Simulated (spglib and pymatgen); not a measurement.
This cell was written in a non-standard basis with a shifted origin.

```yaml
crystal:
  lattice:
    - [-5.29890, 0.00000, 0.00000]
    - [0.00000, 0.00000, -8.60609]
    - [2.64945, -4.58898, 0.00000]
  atoms:
    - { symbol: Ge, position: [0.07951, 0.03265, 0.83728] }
    - { symbol: Ge, position: [0.41284, 0.03265, 0.50395] }
    - { symbol: Mn, position: [0.24617, 0.26423, 0.17061] }
    - { symbol: Mn, position: [0.74617, 0.26423, 0.67061] }
    - { symbol: Mn, position: [0.24617, 0.26423, 0.67061] }
    - { symbol: Mn, position: [0.74617, 0.80107, 0.67061] }
    - { symbol: Mn, position: [0.24617, 0.80107, 0.17061] }
    - { symbol: Mn, position: [0.24617, 0.80107, 0.67061] }
    - { symbol: Sc, position: [0.74617, 0.03265, 0.17061] }
    - { symbol: Sn, position: [0.74617, 0.70233, 0.17061] }
    - { symbol: Sn, position: [0.74617, 0.36297, 0.17061] }
    - { symbol: Sn, position: [0.07951, 0.53265, 0.83728] }
    - { symbol: Sn, position: [0.41284, 0.53265, 0.50395] }
```

Problem. Determine the space group and list the independent atoms.

Solution. Hexagonal, point group 6/mmm, Pearson symbol hP13; the primitive cell holds 13 atoms. Sites, in one of the equivalent choices of origin:

Space group P6/mmm (No. 191); a = 5.299 Å, b = 5.299 Å, c = 8.606 Å, α = 90.00°, β = 90.00°, γ = 120.00°

| atom | site | symmetry | x | y | z |
|---|---|---|---|---|---|
| Sc | 1a | 6/mmm | 0.0000 | 0.0000 | 0.0000 |
| Mn | 6i | 2mm | 0.5000 | 0.5000 | 0.2316 |
| Sn | 2d | -6m2 | 0.3333 | 0.6667 | 0.5000 |
| Sn | 2e | 6mm | 0.0000 | 0.0000 | 0.3303 |
| Ge | 2c | -6m2 | 0.3333 | 0.6667 | 0.0000 |

Structure: Materials Project mp-1209064, relaxed with DFT. By spglib and pymatgen, symprec 0.01 Å.
